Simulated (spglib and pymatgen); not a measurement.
Space group Pnma (No. 62); a = 13.825 Å, b = 9.160 Å, c = 8.604 Å, α = 90.00°, β = 90.00°, γ = 90.00°

| atom | site | symmetry | x | y | z |
|---|---|---|---|---|---|
| Cs | 8d | 1 | 0.1702 | 0.0051 | 0.9418 |
| Pr | 4c | .m. | 0.0043 | 0.2500 | 0.4339 |
| Cl | 4c | .m. | 0.1719 | 0.2500 | 0.6132 |
| Cl | 8d | 1 | 0.0678 | 0.5418 | 0.3423 |
| Cl | 4c | .m. | 0.0145 | 0.2500 | 0.1094 |
| Cl | 4c | .m. | 0.3090 | 0.2500 | 0.1469 |

Primitive lattice vectors (Å):
```
13.8248   0.0000   0.0000
 0.0000   9.1605   0.0000
 0.0000   0.0000   8.6036
```

### Question
Compute the reciprocal basis b1, b2, b3 (a_i·b_j = 2π δ_ij).

### Answer
rows in 1/Å:
```
0.4545  0.0000  0.0000
0.0000  0.6859  0.0000
0.0000  0.0000  0.7303
```

Zone volume 0.2277 Å⁻³.

### Question
How many irreducible k-points remain of a Γ-centred 3×4×4 mesh, with time reversal?

### Answer
18 of 48.

Structure: Materials Project mp-1213713, relaxed with DFT. Analysis: spglib and pymatgen, 0.01 Å.
